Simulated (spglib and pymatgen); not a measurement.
EuPPd: one structure

```cif
data_Eu2P2Pd2
_chemical_formula_sum 'Eu2 P2 Pd2'
_space_group_name_H-M_alt 'P63/mmc'
_space_group_IT_number 194
_space_group_name_Hall '-P 6c 2c'
_cell_length_a 4.14334
_cell_length_b 4.14334
_cell_length_c 8.38383
_cell_angle_alpha 90.000
_cell_angle_beta 90.000
_cell_angle_gamma 120.000
loop_
_atom_site_label
_atom_site_type_symbol
_atom_site_symmetry_multiplicity
_atom_site_Wyckoff_symbol
_atom_site_fract_x
_atom_site_fract_y
_atom_site_fract_z
_atom_site_occupancy
Eu1 Eu 2 a 0.00000 0.00000 0.00000 1
P1 P 2 d 0.66667 0.33333 0.25000 1
Pd1 Pd 2 c 0.33333 0.66667 0.25000 1
```

Q: Compute the powder pattern for Ag Kα radiation (λ = 0.560885 Å).

A: Simulated powder pattern, Ag Kα, λ = 0.560885 Å (kinematic, ideal powder, no thermal factors, no anomalous dispersion; the 30 strongest lines at most, above 1 %, up to 2θ = 30°):

```
2θ (°)  d (Å)  I/Imax (%)         hkl
------  -----  ----------  ----------
8.97    3.588          13  (1 0 -1 0)
9.75    3.299          15  (1 0 -1 1)
11.81   2.726         100  (1 0 -1 2)
14.62   2.205         5.4  (1 0 -1 3)
15.38   2.096          14      (0004)
15.56   2.072          41  (1 1 -2 0)
17.83   1.810         4.8  (1 0 -1 4)
17.99   1.794         2.4  (2 0 -2 0)
18.40   1.754         2.8  (2 0 -2 1)
19.58   1.649          25  (2 0 -2 2)
21.28   1.519         1.8  (1 0 -1 5)
21.41   1.510         1.7  (2 0 -2 3)
21.94   1.473          30  (1 1 -2 4)
23.75   1.363         2.1  (2 0 -2 4)
23.87   1.356         2.1  (2 1 -3 0)
24.18   1.339         2.4  (2 1 -3 1)
24.88   1.302          12  (1 0 -1 6)
25.11   1.290          23  (2 1 -3 2)
26.58   1.220         1.7  (2 1 -3 3)
27.12   1.196         7.8  (3 0 -3 0)
28.52   1.139         2.4  (2 1 -3 4)
29.48   1.102         7.0  (2 0 -2 6)
```

The structure is the DFT-relaxed one (GGA, GGA+U or r2SCAN) of Materials Project entry mp-20706. By spglib and pymatgen, symprec 0.01 Å.
